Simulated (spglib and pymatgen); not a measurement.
## BaTbF₆ in Cmme

```cif
data_Ba4F24Tb4
_chemical_formula_sum 'Ba4 Tb4 F24'
_space_group_name_H-M_alt 'Cmme'
_space_group_IT_number 67
_space_group_name_Hall '-C 2a 2'
_cell_length_a 7.97912
_cell_length_b 12.17970
_cell_length_c 5.50928
_cell_angle_alpha 90.000
_cell_angle_beta 90.000
_cell_angle_gamma 90.000
loop_
_atom_site_label
_atom_site_type_symbol
_atom_site_symmetry_multiplicity
_atom_site_Wyckoff_symbol
_atom_site_fract_x
_atom_site_fract_y
_atom_site_fract_z
_atom_site_occupancy
Ba1 Ba 4 g 0.00000 0.25000 0.41977 1
Tb1 Tb 4 a 0.25000 0.00000 0.00000 1
F1 F 16 o 0.30241 0.14192 0.25551 1
F2 F 8 m 0.00000 0.05636 0.18462 1
```

Problem. Do the factor-group analysis of the Γ-point phonons.

Solution. Point group mmm, 16 atoms in the primitive cell, 48 modes. Γ = 6Ag + 5B1g + 6B2g + 7B3g + 4Au + 7B1u + 7B2u + 6B3u. Acoustic: B1u + B2u + B3u. IR active: 6B1u + 6B2u + 5B3u. Raman active: 6Ag + 5B1g + 6B2g + 7B3g. Silent: 4Au. (Labels as in phonopy's character tables, standard setting.)

Problem. Can this crystal be polar, piezoelectric or chiral, and how many independent tensor components has it?

Solution. 
| Item | Result |
|---|---|
| Point group | mmm |
| Centre of inversion | yes |
| Chiral (Sohncke) group | no |
| Spontaneous polarisation | forbidden |
| Dielectric tensor | 3 independent; non-zero ε11, ε22, ε33 |
| Piezoelectric tensor | all zero |
| Elastic tensor | 9 independent; non-zero C11, C12, C13, C22, C23, C33, C44, C55, C66 |

(Cartesian frame: a along x, b in the xy plane; Voigt indices.)

Structure: Materials Project mp-8573, relaxed with DFT. By spglib and pymatgen, symprec 0.01 Å.
